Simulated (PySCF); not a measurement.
Gas-phase reaction: 3 AlH + 3 HF = Al₂H₆ + AlF₃

Method: PySCF energies plus ideal-gas RRHO corrections (1 bar). † marks an energy on the PBE0/def2-TZVP geometry and frequencies; other levels use their own. MP2 freezes the core. 6-31G* has spherical d functions here. All species are closed-shell singlets. B3LYP is the form with VWN-RPA correlation. Al₂H₆: computed as isolated molecules; such fragments, hydroxides, amides, oligomers or adducts are transient or little studied in the gas. MP2 isn't extrapolated to the basis-set limit.

```csv
level,"ΔH°(298 K), kJ"
B3LYP/6-31G*,?
BLYP/def2-TZVP†,?
HF/6-31G*,-1050
M06-2X/def2-TZVP†,-1024
MP2/def2-SVP†,-1073
MP2/def2-TZVPP†,?
PBE0/def2-TZVP,?
ωB97M-V/def2-TZVP†,-1027
```

Task: Fill in the missing entries.

Result: 
- B3LYP/6-31G*, ΔH°(298 K), kJ: -1097
- BLYP/def2-TZVP†, ΔH°(298 K), kJ: -975
- MP2/def2-TZVPP†, ΔH°(298 K), kJ: -1058
- PBE0/def2-TZVP, ΔH°(298 K), kJ: -1031
